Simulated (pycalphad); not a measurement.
Source of the numbers: pycalphad with the COST 507 light-alloy database (1999); pressure 1 atm. The database dates from 1999; later assessments differ in places, in temperatures and in the compounds included. Amounts are mole fractions of atoms.

Problem. Give the equilibrium state of Mg-3.76Al-3.66Cu (at.%) at 610 K.

Solution. HCP_A3, fraction 0.895, with 0.45 Al, <0.01 Cu at.%; LAVES_C36, fraction 0.105, with 31.9 Al, 34.7 Cu at.%.

Problem. Give the equilibrium state of Mg-3.76Al-3.66Cu (at.%) at 870 K.

Solution. LIQUID, fraction 0.905, with 4.1 Al, 4.0 Cu at.%; HCP_A3, fraction 0.095, with 0.90 Al, 0.01 Cu at.%.

Database names, with the compositions (at.%) that they take in these runs: LAVES_C36: Cu 33-35 Al 32-34 Mg 33. HCP_A3 is hcp.
